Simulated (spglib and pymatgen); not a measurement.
# K$_{3}$Zn$_{2}$Cl$_{7}$: one structure

Space group P-1 (No. 2); a = 7.063 Å, b = 10.939 Å, c = 11.044 Å, α = 118.52°, β = 107.53°, γ = 90.61°

```tsv
atom	site	symmetry	x	y	z
K	2i	1	0.6118	0.0919	0.2169
K	2i	1	0.0924	0.8123	0.2213
K	2i	1	0.1311	0.4105	0.2859
Zn	2i	1	0.5043	0.3373	0.0065
Zn	2i	1	0.3587	0.2712	0.5648
Cl	2i	1	0.3313	0.1701	0.7011
Cl	2i	1	0.3071	0.4999	0.6566
Cl	2i	1	0.2776	0.1969	0.0287
Cl	2i	1	0.2740	0.5035	0.0108
Cl	2i	1	0.7476	0.1945	0.0166
Cl	2i	1	0.6787	0.2692	0.5506
Cl	2i	1	0.1351	0.1403	0.3277
```

Task: List the strongest reflections for neutron radiation (λ = 1.5401 Å).

Result: Simulated powder pattern, neutron, λ = 1.5401 Å (kinematic, ideal powder, no thermal factors, coherent scattering alone; the 30 strongest lines at most, above 1 %, up to 2θ = 90°):

```csv
2θ (°),d (Å),I/Imax (%),hkl
13.36,6.620,30,(100)
18.77,4.723,24,(020)
19.06,4.650,20,(0 -2 2)
25.64,3.470,22,(012)
26.91,3.310,52,(200)
27.21,3.274,47,(-2 0 2)
28.31,3.149,59,(030)
28.76,3.100,54,(0 -3 3)
29.43,3.032,65,(003)
31.80,2.811,37,(201)+(121)
32.32,2.767,47,(-2 0 3)
32.72,2.734,20,(0 -4 2)
32.86,2.723,39,(112)
35.51,2.525,100,(2 -3 0)+(2 -3 1)
35.78,2.507,62,(2 3 -2)
36.02,2.491,32,(2 3 -3)
43.29,2.088,21,(2 -3 3)
49.71,1.832,24,(231)
49.98,1.823,49,(0 -6 3)
50.04,1.821,40,(-2 3 3)
50.07,1.820,25,(2 -3 4)
51.00,1.789,32,(2 3 -6)+(2 -5 0)
51.24,1.781,20,(033)+(0 -6 4)
51.72,1.765,32,(-4 0 2)
52.07,1.755,28,(0 -3 6)
57.57,1.599,20,(2 -6 3)+(142)
59.75,1.546,25,(4 -3 1)+(303)
59.98,1.541,20,(-4 3 2)
60.15,1.537,21,(401)
61.10,1.515,25,(-4 0 5)
```

Structure: Materials Project mp-1190451, relaxed with DFT. Analysis: spglib and pymatgen, 0.01 Å.
